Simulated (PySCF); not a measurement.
## Exercise with solution: oscillator strength and radiative lifetime

Mg(SeH)(OSiH3) (H4MgOSeSi), SMILES [SiH3][O][Mg][SeH].

Geometry optimised at B3LYP-D3(BJ)/def2-SVP. The structure was generated by enumeration; whether it is a known compound was not checked. Other conformers were not sampled.

PySCF 2.14.0 with TDDFT-PBE/def2-SVPD puts the first singlet state with f over 0.02 at 3.73 eV (vertical), with the transition dipole (0.462, 0.339, 0.169) in atomic units.

Task: Find the oscillator strength, the wavelength and the radiative lifetime that this transition would have in vacuum if emission retraced absorption.

Result: 
|μ|² = 0.3569 au, so |μ| = 1.52 D. ΔE = 3.73/27.211 = 0.1371 hartree. f = (2/3) ΔE |μ|² = 0.033 (the program prints 0.033).
λ = 1239.84/3.73 = 332 nm; ν = 30084 cm⁻¹.
Einstein's coefficient A = 0.6670 ν² f s⁻¹ (ν in cm⁻¹) = 2.0e7 s⁻¹, so τ = 1/A = 51 ns. This state is S1. The figure is the radiative limit of this one transition; relaxation, internal conversion, crossing to triplets and a medium change what is measured.
